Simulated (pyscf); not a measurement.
H₂C=CH–O–O• (SMILES C=CO[O]) + H₂ (SMILES [H][H]) → H₂C=CH–O–OH (SMILES C=COO) + H• (SMILES [H]) (hydrogen abstraction; doublet surface; H–H broken, H–O formed). Optimised with ωB97X-D3(BJ)/def2-SVP in PySCF. Energies in kJ/mol from the separated reactants.

| level | barrier | reaction energy |
|---|---|---|
| ωB97X-D3(BJ)/def2-TZVP | [?] | [?] |
| PBE/def2-TZVP | [?] | +79.4 |
| r²SCAN/def2-TZVP | 81.9 | +84.3 |
| PBE0-D3(BJ)/def2-TZVP | 88.5 | +69.8 |
| M06-2X/def2-TZVP | 104.1 | +65.2 |
| ωB97M-D3(BJ)/def2-TZVP | 104.7 | +70.6 |

Some entries are withheld; supply them.


- ωB97X-D3(BJ)/def2-TZVP, barrier: 111.4
- ωB97X-D3(BJ)/def2-TZVP, reaction energy: +77.8
- PBE/def2-TZVP, barrier: 75.1

At PBE, r²SCAN this geometry lies under the product side: in single points on another level's saddle the reverse barrier vanishes, and the forward threshold there is about the reaction energy. H₂C=CH–O–O• lies 341.8 kJ/mol over its isomer •H₂C–C(=O)–OH, and others may lie lower still (electronic energy, ωB97M-D3(BJ)). H₂C=CH–O–OH lies 400.3 kJ/mol over its isomer H₃C–C(=O)–OH, and others may lie lower still (electronic energy, ωB97M-D3(BJ)). This is the saddle that the search found; another between the same sides may lie lower. The angle at the transferred H is 173°.
